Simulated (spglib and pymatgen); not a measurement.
Space group C2/m (No. 12); a = 16.3419 Å, b = 5.8821 Å, c = 14.6086 Å, α = 90.00°, β = 90.52°, γ = 90.00°

```csv
atom,site,symmetry,x,y,z
Ba,4i,m,0.1359,0.0000,0.7260
Ba,4i,m,0.1341,0.0000,0.2802
Ba,2d,2/m,0.0000,0.5000,0.5000
Ba,2b,2/m,0.0000,0.5000,0.0000
Li,4f,-1,0.2500,0.2500,0.5000
Li,4i,m,0.3020,0.0000,0.1167
V,4i,m,0.4962,0.0000,0.2517
V,4i,m,0.1887,0.5000,0.1272
Cl,4i,m,0.0018,0.0000,0.1158
Cl,4i,m,0.3147,0.0000,0.6198
Cl,4i,m,0.1172,0.0000,0.5013
Cl,4i,m,0.3107,0.0000,0.3796
O,8j,1,0.0027,0.2669,0.6772
O,4i,m,0.0871,0.5000,0.1788
O,4i,m,0.4116,0.0000,0.1819
O,8j,1,0.2416,0.2642,0.1657
O,4i,m,0.1695,0.5000,0.0125
```

Primitive lattice vectors (Å):
```
 8.1709  -2.9410   0.0000
 8.1709   2.9410   0.0000
-0.1328   0.0000  14.6080
```

Question: Compute the reciprocal basis b1, b2, b3 (a_i·b_j = 2π δ_ij).

Answer: rows in 1/Å:
```
 0.3845  -1.0682   0.0035
 0.3845   1.0682   0.0035
 0.0000   0.0000   0.4301
```

Zone volume 0.3533 Å⁻³.

Question: Reduce the Γ-centred 4×4×2 Monkhorst–Pack mesh by symmetry and time reversal: how many points are left?

Answer: 14 of 32.

Coordinates from mp-581188 of the Materials Project (computed, not measured). (spglib and pymatgen; tolerance 0.01 Å.)
